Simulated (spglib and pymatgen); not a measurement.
# Tl2Ge2O7: a form to analyse

```cif
data_Ge16O56Tl16
_chemical_formula_sum 'Tl16 Ge16 O56'
_space_group_name_H-M_alt 'Fd-3m :1'
_space_group_IT_number 227
_space_group_name_Hall 'F 4d 2 3 -1d'
_cell_length_a 9.92802
_cell_length_b 9.92802
_cell_length_c 9.92802
_cell_angle_alpha 90.000
_cell_angle_beta 90.000
_cell_angle_gamma 90.000
loop_
_atom_site_label
_atom_site_type_symbol
_atom_site_symmetry_multiplicity
_atom_site_Wyckoff_symbol
_atom_site_fract_x
_atom_site_fract_y
_atom_site_fract_z
_atom_site_occupancy
Tl1 Tl 16 d 0.62500 0.62500 0.62500 1
Ge1 Ge 16 c 0.12500 0.12500 0.12500 1
O1 O 8 b 0.50000 0.50000 0.50000 1
O2 O 48 f 0.00000 0.00000 0.19923 1
```

Problem. With the formal charges Tl +3, Ge +4, O -2, give the electrostatic site potentials and the Ewald energy per formula unit.

Solution. Ewald energy -452.65 eV per Tl2Ge2O7 (-43674 kJ/mol). Potentials: Tl (16d) -30.87 V, Ge (16c) -47.27 V, O (8b) 24.40 V, O (48f) 24.43 V (zero of potential: the cell average). This is the point-charge term alone, without repulsion, polarisation or covalency.

Coordinates from mp-755159 of the Materials Project (computed, not measured). Analysis: spglib and pymatgen, 0.01 Å.
